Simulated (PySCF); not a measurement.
CH5F2GaO, neutral, multiplicity 1. Atoms are numbered in the order given.

```xyz
10

Ga     0.2008    -0.1277     0.0000
F     -0.6423    -0.7608    -1.4601
F     -0.6423    -0.7608     1.4601
C      2.0480     0.4923     0.0000
H      2.2427     1.1000    -0.9039
H      2.2427     1.1000     0.9039
H      2.7309    -0.3792     0.0000
O     -1.3256     1.3692     0.0000
H     -1.7809     0.9627    -0.7748
H     -1.7809     0.9627     0.7748
```
Charge 0, spin multiplicity 1.

The structure is a stationary point at PBE-D3(BJ)/def2-SVP. The structure was generated by enumeration; whether it is a known compound was not checked.

These are PBE-D3(BJ)/def2-SVP (PySCF 2.14.0) values and carry that method's errors.

Frequencies are harmonic and unscaled.

### Question
List the normal modes with their intensities. (Estimate from the structure and the level; the computed values follow.)

### Answer

```csv
mode,ν (cm⁻¹),IR (km/mol),moving atoms (share of kinetic energy)
1,50,0.1,H 98 %
2,74,0.2,"F 38 %, O 32 %, H 17 %, Ga 11 %"
3,113,5.2,"O 35 %, C 27 %, H 21 %, Ga 11 %"
4,144,1.0,"F 36 %, C 30 %, H 21 %, Ga 12 %"
5,195,27.4,"F 80 %, Ga 16 %"
6,201,97.3,"F 52 %, Ga 24 %, H 11 %, O 9 %"
7,312,16.6,"O 75 %, Ga 16 %"
8,383,71.7,H 97 %
9,557,9.0,"C 54 %, F 28 %, H 15 %"
10,613,42.6,"F 59 %, H 24 %, Ga 12 %"
11,627,162.1,"F 46 %, H 25 %, Ga 13 %"
12,687,125.7,"H 63 %, F 13 %, Ga 12 %"
13,689,5.9,"H 67 %, F 18 %"
14,724,150.6,"H 79 %, C 16 %"
15,745,62.9,"H 76 %, C 14 %"
16,1174,5.4,"H 80 %, C 20 %"
17,1380,2.2,H 96 %
18,1382,2.7,H 96 %
19,1591,57.0,H 93 %
20,2994,1.1,H 97 %
21,3103,0.7,"H 91 %, C 9 %"
22,3110,1.2,"H 90 %, C 10 %"
23,3547,52.2,H 96 %
24,3623,146.9,H 93 %
```
